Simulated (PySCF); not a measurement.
Gas-phase reaction: 2 Si(OH)4 + SiH2 = 3 SiO + 5 H2O

Computed with PySCF (xtb for GFN2) and rigid-rotor harmonic-oscillator thermochemistry at 1 bar. † marks an energy on the PBE0/def2-TZVP geometry and frequencies; other levels use their own. MP2 and CCSD(T) freeze the core. 6-31G* has spherical d functions here. All species are closed-shell singlets. B3LYP is the form with VWN-RPA correlation. MP2 isn't extrapolated to the basis-set limit; its ΔH°(298 K) is 853.8 kJ in def2-SVP and 909.9 kJ in def2-TZVPP. CCSD(T) isn't extrapolated to the basis-set limit; its ΔH°(298 K) is 835.6 kJ in def2-SVP and 915.2 kJ in def2-TZVPP. The harmonic model lacks anharmonicity and excited electronic states, which grow with temperature; levels with a mode under 35 cm⁻¹ are left out. Internal rotation in Si(OH)4 is treated as a harmonic vibration of one conformer, which makes the entropy rough. Warning, large T1 diagnostic: SiO (CCSD(T)/def2-SVP†).

```
level              ΔE electronic, kJ  ΔH°(298 K), kJ  ΔS°(298 K), J/K  ΔG°(1200 K), kJ
-----------------  -----------------  --------------  ---------------  ---------------
B3LYP/6-31G*                     911             902              717               78
B3LYP/def2-TZVP†                 894             886              712               68
CCSD(T)/def2-SVP†                843             836              712               18
GFN2-xTB                         855             844              703               39
HF/6-31G*                       1031            1025              721              192
HF/def2-TZVP†                   1065            1057              712              239
M06-2X/def2-TZVP†               1032            1024              712              206
MP2/def2-TZVPP†                  918             910              712               92
LDA/def2-TZVP†                  1066            1058              712              240
```
ΔH° is lowest at CCSD(T)/def2-SVP† and highest at LDA/def2-TZVP†. No reference value is set beside these.
